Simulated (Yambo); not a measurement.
Yambo run on CdTe (wurtzite, space group P6_3mc, No. 186). The wavefunctions come from this Quantum ESPRESSO step (PBE, PseudoDojo stringent norm-conserving files, scalar-relativistic):

```
&CONTROL
  calculation = 'nscf'
  pseudo_dir = './pseudo'
  outdir = './out'
/
&SYSTEM
  ibrav = 0
  nat = 4
  ntyp = 2
  ecutwfc = 120.0
  ecutrho = 480.0
  occupations = 'fixed'
  force_symmorphic = .true.
  nbnd = 408
/
&ELECTRONS
  conv_thr = 4e-09
  diago_full_acc = .true.
  diago_thr_init = 1e-08
/
ATOMIC_SPECIES
Cd 112.4140 Cd.upf
Te 127.6000 Te.upf
CELL_PARAMETERS angstrom
  4.582678664758   0.000000000000   0.000000000000
 -2.291339332379   3.968716141061   0.000000000000
  0.000000000000   0.000000000000   7.514403218000
ATOMIC_POSITIONS crystal
Cd   0.333333333000   0.666666667000   0.000307622800
Cd   0.666666666333   0.333333333667   0.500307622800
Te   0.333333333000   0.666666667000   0.374692377200
Te   0.666666666333   0.333333333667   0.874692377200
K_POINTS automatic
3 3 2 0 0 0
```

Yambo input:

```
rim_cut
gw0
dyson
el_el_corr
HF_and_locXC
ppa
em1d
RandQpts= 1000000
RandGvec= 1 Ry
EXXRLvcs= 120 Ry
VXCRLvcs= 480 Ry
Chimod= "HARTREE"
% BndsRnXp
 17 | 406 |
%
NGsBlkXp= 12 Ry
% LongDrXp
 1.0 | 1.0 | 1.0 |
%
PPAPntXp= 27.2114 eV
% GbndRnge
 1 | 406 |
%
GTermKind= "BG"
DysSolver= "n"
ExtendOut
% QPkrange
 1 | 1 | 44 | 45 |
 2 | 2 | 44 | 45 |
 5 | 5 | 44 | 45 |
 6 | 6 | 44 | 45 |
%
```

k points by index: 1 = Γ, 2 = A, 5 = K, 6 = H.

Table of the .qp output:

```
#    K-point    Band    Eo [eV]    E [eV]    E-Eo [eV]    Vxc [eV]    Vnlxc [eV]    Sc|Eo [eV]    Sc|E [eV]    dSc/dw|Eo [eV]    Re(Z)    Im(Z)
#
    1    44    0.000000    -0.714476    -0.714476    -14.39603    -16.49980    1.205602    1.389287    -6.994855    0.795507    -0.001421
    1    45    0.798664    0.909971    0.111307    -12.04878    -8.122906    -3.788082    -3.814566    -6.468085    0.807949    -0.001373
    2    44    -0.422628    -1.173825    -0.751197    -13.83609    -16.08311    1.301311    1.495817    -7.044837    0.794346    -0.001444
    2    45    2.039622    2.128932    0.089309    -11.54041    -7.474427    -3.955109    -3.976674    -6.561805    0.805707    -0.001408
    5    44    -1.755188    -2.597842    -0.842654    -12.30165    -14.83903    1.473248    1.694724    -7.151079    0.791890    -0.001501
    5    45    3.355297    3.093194    -0.262103    -8.334209    -4.931862    -3.723537    -3.664450    -6.137308    0.815963    -0.001410
    6    44    -1.161765    -1.929650    -0.767885    -12.92040    -15.20673    1.317553    1.518443    -7.117923    0.792655    -0.001472
    6    45    2.909478    2.962560    0.053082    -11.16827    -7.179776    -3.922654    -3.935409    -6.523634    0.806619    -0.001413
```
(The two width columns are left out.) Convergence of these settings isn't established.

Spin-orbit coupling is not included.

Geometry relaxed with PBEsol.

This is not the ordinary phase of the substance; no match was found in the copy of COD used, and its stability was not checked.
